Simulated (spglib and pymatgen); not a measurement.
```yaml
crystal:
  lattice:
    - [8.11113, 0.00000, 0.00000]
    - [-4.05557, 7.02444, 0.00000]
    - [0.00000, 0.00000, 4.12000]
  atoms:
    - { symbol: Lu, position: [0.23343, 0.00000, 0.50000] }
    - { symbol: Lu, position: [0.76657, 0.76657, 0.50000] }
    - { symbol: Lu, position: [0.00000, 0.23343, 0.50000] }
    - { symbol: Lu, position: [0.61350, 0.00000, 0.00000] }
    - { symbol: Lu, position: [0.38650, 0.38650, 0.00000] }
    - { symbol: Lu, position: [0.00000, 0.61350, 0.00000] }
    - { symbol: Fe, position: [0.00000, 0.00000, 0.00000] }
    - { symbol: Bi, position: [0.33333, 0.66667, 0.50000] }
    - { symbol: Bi, position: [0.66667, 0.33333, 0.50000] }
```

Give it as an XYZ file.


```xyz
9
Lattice="8.1111 0.0000 0.0000 -4.0556 7.0244 0.0000 0.0000 0.0000 4.1200" Properties=species:S:1:pos:R:3 pbc="T T T"
Lu     1.8934     0.0000     2.0600
Lu     3.1089     5.3847     2.0600
Lu    -0.9467     1.6397     2.0600
Lu     4.9762     0.0000     0.0000
Lu     1.5675     2.7149     0.0000
Lu    -2.4881     4.3095     0.0000
Fe     0.0000     0.0000     0.0000
Bi     0.0000     4.6830     2.0600
Bi     4.0556     2.3415     2.0600
```

The structure is the DFT-relaxed one (GGA, GGA+U or r2SCAN) of Materials Project entry mp-1205874. (spglib and pymatgen; tolerance 0.01 Å.)
